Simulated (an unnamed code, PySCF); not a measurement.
B(H)(Br)(Et) (C2H6BBr), SMILES C(BBr)C.

Geometry optimised at PBE0-D3(BJ)/def2-SVP. The values are those of a single conformer.

Vertical ionisation energy (IE) and electron affinity (EA) in eV. Rows of orbital energies are one-electron estimates. Where ΔSCF, EOM or ADC give a negative EA the extra electron is unbound and the value depends on the basis.

```json
[
 {"level": "−ε(HOMO), −ε(LUMO), r2SCAN/def2-TZVP (PySCF)", "IE": "6.96", "EA": "2.04"},
 {"level": "−ε(HOMO), −ε(LUMO), PBE/def2-TZVP (PySCF)", "IE": "6.67", "EA": "2.37"},
 {"level": "ΔSCF, PBE0/def2-SVPD (unnamed code), final states of multiplicity 2 and 2", "IE": "10.18", "EA": "-0.29"},
 {"level": "ΔSCF, PBE/def2-SVPD (unnamed code), final states of multiplicity 2 and 2", "IE": "9.80", "EA": "-0.26"}
]
```

Problem. What vertical singlet–triplet gap does ΔSCF give with PBE0/def2-SVPD (unnamed code) and with PBE/def2-SVPD (unnamed code)? (The exact figures need the calculation; the answer reports its results.)

Solution. 4.55 and 4.22 eV (triplet above singlet where positive).
